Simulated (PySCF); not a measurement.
C3H8ClFSi, SMILES C[Si@H](F)CCCl.

Geometry optimised at ωB97X-D3(BJ)/def2-SVP. The structure was generated by enumeration; whether it is a known compound was not checked. Other conformers were not sampled.

Two levels are set side by side: PBE/def2-TZVP (PySCF) and CAM-B3LYP/def2-TZVP (PySCF). Same geometry, gas phase. Differences are taken from unrounded values.

```
quantity                     CAM-B3LYP
---------------------------  ---------
orbital gap (eV)                 11.29
highest occupied level (eV)      -9.72
lowest empty level (eV)           1.57
dipole moment (D)                 3.59
mean polarisability (bohr³)       71.3
```

### Question
What does PBE give, and how far is it from CAM-B3LYP? (The exact figures need the calculation; the answer reports its results.)

### Answer

```
quantity                       PBE  PBE minus CAM-B3LYP
---------------------------  -----  -------------------
orbital gap (eV)              6.58                -4.72
highest occupied level (eV)  -6.92                 2.80
lowest empty level (eV)      -0.34                -1.92
dipole moment (D)             3.41                -0.18
mean polarisability (bohr³)   74.7                  3.4
```

Without exact exchange PBE keeps part of each electron's self-repulsion, which lifts occupied levels and narrows the gap. PBE's more diffuse valence density responds more strongly to a field. Differences between two approximate levels are no errors against the true value.

Rough cost on one machine, each run with all the roots and properties that it gave: CAM-B3LYP against PBE within a factor of 2.
